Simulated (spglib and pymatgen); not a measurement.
Data:

```
BaY2F8
1.0
    3.48987    -5.25629     0.00000
    3.48987     5.25629     0.00000
   -0.72256     0.00000     4.20387
Ba Y F
1 2 8
Direct
  0.00000   0.00000   0.50000
  0.32403   0.67597   0.00000
  0.67597   0.32403   0.00000
  0.67258   0.95262   0.93649
  0.32742   0.04738   0.06351
  0.04738   0.32742   0.06351
  0.95262   0.67258   0.93649
  0.60806   0.60806   0.27767
  0.39194   0.39194   0.72233
  0.74065   0.25935   0.50000
  0.25935   0.74065   0.50000
```

Task: Reduce this cell to its standard setting and name the space group.

Result: Monoclinic, point group 2/m, Pearson symbol mS22; the primitive cell holds 11 atoms. Sites, in one of the equivalent choices of origin:

Space group C2/m (No. 12); a = 6.980 Å, b = 10.513 Å, c = 4.266 Å, α = 90.00°, β = 99.75°, γ = 90.00°

```tsv
atom	site	symmetry	x	y	z
Ba	2c	2/m	0.5000	0.5000	0.5000
Y	4g	2	0.0000	0.3240	0.0000
F	8j	1	0.1874	0.1400	0.0635
F	4i	m	0.1081	0.5000	0.2777
F	4h	2	0.5000	0.2407	0.5000
```

Coordinates from mp-768240 of the Materials Project (computed, not measured). (spglib and pymatgen; tolerance 0.01 Å.)
